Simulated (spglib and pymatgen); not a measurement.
**SbH5(Cl3O)2 in C2/c**

```cif
data_H20Cl24O8Sb4
_chemical_formula_sum 'Sb4 H20 Cl24 O8'
_space_group_name_H-M_alt 'C2/c'
_space_group_IT_number 15
_space_group_name_Hall '-C 2yc'
_cell_length_a 12.16737
_cell_length_b 7.23773
_cell_length_c 13.56447
_cell_angle_alpha 90.000
_cell_angle_beta 114.094
_cell_angle_gamma 90.000
loop_
_atom_site_label
_atom_site_type_symbol
_atom_site_symmetry_multiplicity
_atom_site_Wyckoff_symbol
_atom_site_fract_x
_atom_site_fract_y
_atom_site_fract_z
_atom_site_occupancy
Sb1 Sb 4 d 0.25000 0.25000 0.50000 1
H1 H 4 e 0.00000 0.71840 0.25000 1
H2 H 8 f 0.08720 0.21820 0.66690 1
H3 H 8 f 0.44900 0.22130 0.10080 1
Cl1 Cl 8 f 0.21910 0.45360 0.06760 1
Cl2 Cl 8 f 0.25420 0.40300 0.34120 1
Cl3 Cl 8 f 0.03700 0.20920 0.40760 1
O1 O 8 f 0.01960 0.70710 0.16950 1
```

Task: Do the factor-group analysis of the Γ-point phonons.

Result: Point group 2/m, 28 atoms in the primitive cell, 84 modes. Γ = 19Ag + 20Bg + 22Au + 23Bu. Acoustic: Au + 2Bu. IR active: 21Au + 21Bu. Raman active: 19Ag + 20Bg. Silent: none. (Labels as in phonopy's character tables, standard setting.)

Task: Which tensor components does the point group allow?

Result: 
| Item | Result |
|---|---|
| Point group | 2/m |
| Centre of inversion | yes |
| Chiral (Sohncke) group | no |
| Spontaneous polarisation | forbidden |
| Dielectric tensor | 4 independent; non-zero ε11, ε22, ε33, ε13 |
| Piezoelectric tensor | all zero |
| Elastic tensor | 13 independent; non-zero C11, C12, C13, C15, C22, C23, C25, C33, C35, C44, C46, C55, C66 |

(Cartesian frame: b along y, a along x; Voigt indices.)

The structure is the DFT-relaxed one (GGA, GGA+U or r2SCAN) of Materials Project entry mp-1192718. Worked out with spglib and pymatgen to 0.01 Å.
